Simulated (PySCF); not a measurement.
Gas-phase reaction: 2 TaOF3 + 4 FO ⇌ 2 TaF5 + 3 O2, at 1400 K and a standard pressure of 1 bar. Level: PBE/def2-TZVP†.

Computed with PySCF and rigid-rotor harmonic-oscillator thermochemistry at 1 bar. † marks an energy on the PBE0/def2-TZVP geometry and frequencies. Open shells (unrestricted): FO (multiplicity 2, electronic degeneracy 4), O2 (multiplicity 3); the rest are closed-shell singlets. Spin-orbit splitting is ignored; it lowers the true energy and changes the entropy of FO. Ta: scalar-relativistic def2 core potential, no spin-orbit coupling. TaOF3: computed as isolated molecules; such fragments, hydroxides, amides, oligomers or adducts are transient or little studied in the gas. The harmonic model lacks anharmonicity and excited electronic states, which grow with temperature; levels with a mode under 35 cm⁻¹ are left out. Soft modes under 120 cm⁻¹ make the harmonic entropy rough for TaF5.

```csv
species,E (Ha),H(1400 K) − E (kJ/mol),S°(1400 K) (J/mol/K)
TaOF3,-431.92397,154.1,479.9
FO,-174.79335,53.7,268.9
TaF5,-556.39439,189.0,540.8
O2,-150.24801,55.2,254.5
```
E: electronic energy; H − E holds the zero-point and thermal terms. 1 Ha = 2625.5 kJ/mol.

**Question.** Work out ΔH°, ΔS°, ΔG° and log10 K from these numbers.

**Answer.** 1. ΔE = 2×(-556.39439) + 3×(-150.24801) − 2×(-431.92397) − 4×(-174.79335) = -0.51147 Ha = -1342.9 kJ.
2. Δ(H − E) = 2×(189.0) + 3×(55.2) − 2×(154.1) − 4×(53.7) = 20.6 kJ, so ΔH° = -1322.3 kJ.
3. ΔS° = 2×(540.8) + 3×(254.5) − 2×(479.9) − 4×(268.9) = -190.3 J/K; the number of gas molecules changes by -1.
4. ΔG° = ΔH° − TΔS° = -1322.3 − 1400×(-190.3)/1000 = -1055.9 kJ.
5. log10 K = −ΔG°/(RT ln 10) = 39.40, with RT ln 10 = 26.80 kJ/mol; at standard pressures the products are favoured.
6. A shift of 10 kJ in ΔE would move log10 K by 0.37 here.
For scale, ΔH°(298 K) is -1333 kJ at this level, -1380 kJ at ωB97M-V/def2-TZVP†, and runs from -1497 to -1303 kJ over the 18 levels computed.
